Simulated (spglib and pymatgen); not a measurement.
```cif
data_Fe8O20Rb16
_chemical_formula_sum 'Rb16 Fe8 O20'
_space_group_name_H-M_alt 'C2/c'
_space_group_IT_number 15
_space_group_name_Hall '-C 2yc'
_cell_length_a 7.11667
_cell_length_b 17.57828
_cell_length_c 7.25867
_cell_angle_alpha 90.000
_cell_angle_beta 103.889
_cell_angle_gamma 90.000
loop_
_atom_site_label
_atom_site_type_symbol
_atom_site_symmetry_multiplicity
_atom_site_Wyckoff_symbol
_atom_site_fract_x
_atom_site_fract_y
_atom_site_fract_z
_atom_site_occupancy
Rb1 Rb 4 e 0.00000 0.53755 0.25000 1
Rb2 Rb 4 e 0.00000 0.02058 0.75000 1
Rb3 Rb 8 f 0.14718 0.31999 0.11388 1
Fe1 Fe 8 f 0.15110 0.15381 0.40537 1
O1 O 8 f 0.28382 0.07681 0.54379 1
O2 O 8 f 0.12784 0.14614 0.13361 1
O3 O 4 d 0.25000 0.25000 0.50000 1
```

How many optical modes are there at Γ, of which symmetry, and which show in IR and Raman spectra?

Point group 2/m, 22 atoms in the primitive cell, 66 modes. Γ = 14Ag + 16Bg + 17Au + 19Bu. Acoustic: Au + 2Bu. IR active: 16Au + 17Bu. Raman active: 14Ag + 16Bg. Silent: none. (Labels as in phonopy's character tables, standard setting.)

Can this crystal be polar, piezoelectric or chiral, and how many independent tensor components has it?


```
Item                                                                                                        Result
------------------------  ----------------------------------------------------------------------------------------
Point group                                                                                                    2/m
Centre of inversion                                                                                            yes
Chiral (Sohncke) group                                                                                          no
Spontaneous polarisation                                                                                 forbidden
Dielectric tensor                                                       4 independent; non-zero ε11, ε22, ε33, ε13
Piezoelectric tensor                                                                                      all zero
Elastic tensor            13 independent; non-zero C11, C12, C13, C15, C22, C23, C25, C33, C35, C44, C46, C55, C66
```

(Cartesian frame: b along y, a along x; Voigt indices.)

Coordinates from mp-559809 of the Materials Project (computed, not measured). By spglib and pymatgen, symprec 0.01 Å.
